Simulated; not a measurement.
Bond stretch in SiH, doublet.

Methods: ROHF/aug-cc-pVTZ; UHF/aug-cc-pVTZ; UMP2 = MP2 on UHF/aug-cc-pVTZ, frozen core; UCCSD = CCSD on UHF/aug-cc-pVTZ, frozen core run with an electronic-structure code; UCCSD(T) = CCSD(T) on UHF/aug-cc-pVTZ, frozen core; CASSCF(5,5)/aug-cc-pVTZ; MRCISD+Q = FIC MRCISD+Q on CASSCF(5,5)/aug-cc-pVTZ, frozen core; NEVPT2 = SC NEVPT2 on CASSCF(5,5)/aug-cc-pVTZ, frozen core; NEVPT4(SD) = FIC NEVPT4(SD) on CASSCF(5,5)/aug-cc-pVTZ, frozen core; UCCSDT = unnamed code with CCSDT on UHF/aug-cc-pVTZ, frozen core; UCCSDT(Q) = CCSDT(Q) on UHF/aug-cc-pVTZ, frozen core; UKS-BLYP = unrestricted BLYP/aug-cc-pVTZ; UKS-PBE0 = unnamed code with unrestricted PBE0/aug-cc-pVTZ; UKS-PBE = unnamed code with unrestricted PBE/aug-cc-pVTZ; FCI = unnamed code with full CI/aug-cc-pVTZ, frozen core.

All curves are set to zero at 1.53 Å and compared with full CI in the same basis at 1.53, 1.59, 1.60, 1.71, 1.79, 1.90, 2.11, 2.32, 2.49, 2.74, 3.01, 3.39, 3.78, 4.10, 4.55, 5.31, 6.17 Å.

Task: Order the methods by the spread of their error (largest minus smallest) over these points.

Result: UCCSDT(Q) has the smallest spread and UHF the largest. In order (mEh): UCCSDT(Q) 0.31, MRCISD+Q 0.70, UCCSDT 0.72, NEVPT4(SD) 1.72, UCCSD(T) 3.80, UKS-PBE 3.80, NEVPT2 5.51, UCCSD 6.03, UKS-PBE0 6.93, UKS-BLYP 7.19, CASSCF(5,5) 12.42, UMP2 21.30, ROHF 37.18, UHF 39.19.

Errors against full CI at some of the points (mEh):

| method | 1.90 Å | 2.32 Å | 3.01 Å | 3.78 Å | 6.17 Å |
|---|---|---|---|---|---|
| UCCSDT(Q) | 0.0 | 0.0 | 0.1 | 0.1 | -0.2 |
| MRCISD+Q | 0.1 | 0.0 | -0.1 | -0.3 | 0.4 |
| UCCSDT | 0.0 | 0.2 | 0.5 | 0.3 | -0.2 |
| NEVPT4(SD) | -0.3 | -0.7 | -1.2 | -1.6 | 0.0 |
| UCCSD(T) | 0.2 | 1.3 | 3.5 | 0.7 | -0.3 |
| UKS-PBE | -2.9 | -3.0 | 0.3 | -0.4 | -0.9 |
| NEVPT2 | -1.4 | -2.7 | -4.2 | -5.2 | -3.0 |
| UCCSD | 0.7 | 3.1 | 4.2 | 0.1 | -0.9 |
| UKS-PBE0 | 0.0 | 3.4 | 3.0 | -0.7 | -1.7 |
| UKS-BLYP | -2.9 | -4.3 | -1.6 | 0.9 | 2.8 |
| CASSCF(5,5) | -2.4 | -5.1 | -8.8 | -11.3 | -12.4 |
| UMP2 | 2.2 | 14.1 | 1.9 | -5.9 | -7.2 |
| ROHF | 4.1 | 12.6 | 37.2 | 26.0 | 23.7 |
| UHF | 4.1 | 4.3 | -19.9 | -30.0 | -32.0 |

The unrestricted determinant behind UHF, UMP2, UCCSD, UCCSD(T), UCCSDT, UCCSDT(Q) is spin-contaminated at 1.13 to 1.38, 2.11 to 6.17 Å (<S²> up to 1.8, against 0.75 for a pure doublet). The unrestricted determinant behind UKS-BLYP, UKS-PBE is spin-contaminated at 2.74 to 6.17 Å (<S²> up to 1.8, against 0.75 for a pure doublet). The unrestricted determinant behind UKS-PBE0 is spin-contaminated at 2.49 to 6.17 Å (<S²> up to 1.8, against 0.75 for a pure doublet).
